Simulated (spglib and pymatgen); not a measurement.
Simulated powder pattern, Co Kα, λ = 1.79026 Å (kinematic, ideal powder, no thermal factors, no anomalous dispersion; the 14 strongest lines at most, above 1 %, up to 2θ = 90°):

```tsv
2θ (°)	I/Imax (%)
12.11	100
19.65	36
22.25	15
28.96	18
29.29	16
31.12	26
34.07	14
34.56	11
36.79	35
37.59	31
39.91	11
40.16	11
45.39	26
47.43	15
```

### Question
Which structure gives this pattern?
A. KTbGeS4, P2₁ (No. 4), a = 6.5590 Å, b = 6.7327 Å, c = 8.7829 Å, α = γ = 90.00°, β = 107.29°
B. KGdGeS4, P2₁ (No. 4), a = 6.5712 Å, b = 6.7353 Å, c = 8.7194 Å, α = γ = 90.00°, β = 106.99°
C. KEuGeS4, P2₁ (No. 4), a = 6.7772 Å, b = 6.6744 Å, c = 8.9059 Å, α = γ = 90.00°, β = 107.73°
D. KNdGeS4, P2₁ (No. 4), a = 6.6696 Å, b = 6.7769 Å, c = 8.7910 Å, α = γ = 90.00°, β = 107.24°

### Answer
C, KEuGeS4, P2₁ (No. 4), a = 6.7772 Å, b = 6.6744 Å, c = 8.9059 Å, α = γ = 90.00°, β = 107.73°

Other candidates: KTbGeS4, DFT-relaxed, Materials Project mp-12011; KGdGeS4, DFT-relaxed, Materials Project mp-1104447; KNdGeS4, DFT-relaxed, Materials Project mp-861866.

Structure: Materials Project mp-21903, relaxed with DFT. (spglib and pymatgen; tolerance 0.01 Å.)
